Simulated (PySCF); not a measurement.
Gas-phase reaction: AlH₃.NH₃ + AlH = NH + Al₂H₆

Method: PySCF energies plus ideal-gas RRHO corrections (1 bar). † marks an energy on the PBE0/def2-TZVP geometry and frequencies; other levels use their own. CCSD(T) freezes the core. Open shells (unrestricted): NH (multiplicity 3); the rest are closed-shell singlets. Adducts (AlH₃.NH₃) have no counterpoise correction, and HF, PBE, BLYP, B3LYP and PBE0 lack dispersion. AlH₃.NH₃, Al₂H₆: computed as isolated molecules; such fragments, hydroxides, amides, oligomers or adducts are transient or little studied in the gas. CCSD(T) isn't extrapolated to the basis-set limit; its ΔH°(298 K) is 235.0 kJ in def2-SVP and 240.7 kJ in def2-TZVPP. The harmonic model lacks anharmonicity and excited electronic states, which grow with temperature; levels with a mode under 35 cm⁻¹ are left out.

ΔH° and ΔS° at 298 K: BLYP/def2-TZVP† 255 kJ, -1 J/K; CCSD(T)/def2-SVP† 235 kJ, -1 J/K; HF/def2-TZVP† 100 kJ, -1 J/K; PBE/def2-SVP 269 kJ, -1 J/K; PBE/def2-TZVP† 258 kJ, -1 J/K; PBE0/def2-QZVP† 240 kJ, -1 J/K.

**Question.** With the heat capacities included, give log10 K (1 bar) at 500, 1000, 1200, 1400, 1800 K from BLYP/def2-TZVP†, CCSD(T)/def2-SVP†, HF/def2-TZVP†, PBE/def2-SVP, PBE/def2-TZVP†, PBE0/def2-QZVP†.

**Answer.** 
```tsv
T (K)	BLYP/def2-TZVP†	CCSD(T)/def2-SVP†	HF/def2-TZVP†	PBE/def2-SVP	PBE/def2-TZVP†	PBE0/def2-QZVP†
500	-26.6	-24.6	-10.5	-28.1	-26.9	-25.0
1000	-13.2	-12.1	-5.1	-13.9	-13.3	-12.4
1200	-10.9	-10.0	-4.1	-11.4	-11.0	-10.2
1400	-9.2	-8.5	-3.5	-9.7	-9.3	-8.7
1800	-7.0	-6.4	-2.5	-7.4	-7.1	-6.6
```
